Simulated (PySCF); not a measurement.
C8H8, SMILES C=c1ccc(=C)cc1.

Coordinates come from a PBE-D3(BJ)/def2-SVP optimisation.

Level of theory: TDA-LC-ωPBE/def2-SVPD (PySCF).

Vertical excitations. Gas-phase values at a fixed geometry. State labels are in the subgroup D2h.

| state | symmetry | energy (eV) | λ (nm) | f | main pairs |
|---|---|---|---|---|---|
| S1 | B1u | 4.86 | 255 | 1.368 | HOMO→LUMO 93 % |
| S2 | B3g | 5.28 | 235 | 0.000 | HOMO→LUMO+1 95 % |
| S3 | B3g | 5.56 | 223 | 0.000 | HOMO−1→LUMO 95 % |
| S4 | B1g | 6.50 | 191 | 0.000 | HOMO−3→LUMO 95 % |
| S5 | B3u | 6.62 | 187 | 0.002 | HOMO→LUMO+2 87 % |
| S6 | Ag | 6.89 | 180 | 0.000 | HOMO→LUMO+5 81 %, HOMO−2→LUMO 16 % |
| T1 | B1u | 1.74 | 714 | 0 | HOMO→LUMO 90 % |
| T2 | B3g | 3.45 | 359 | 0 | HOMO−1→LUMO 46 %, HOMO→LUMO+1 43 % |
Triplets are in the Tamm–Dancoff approximation.
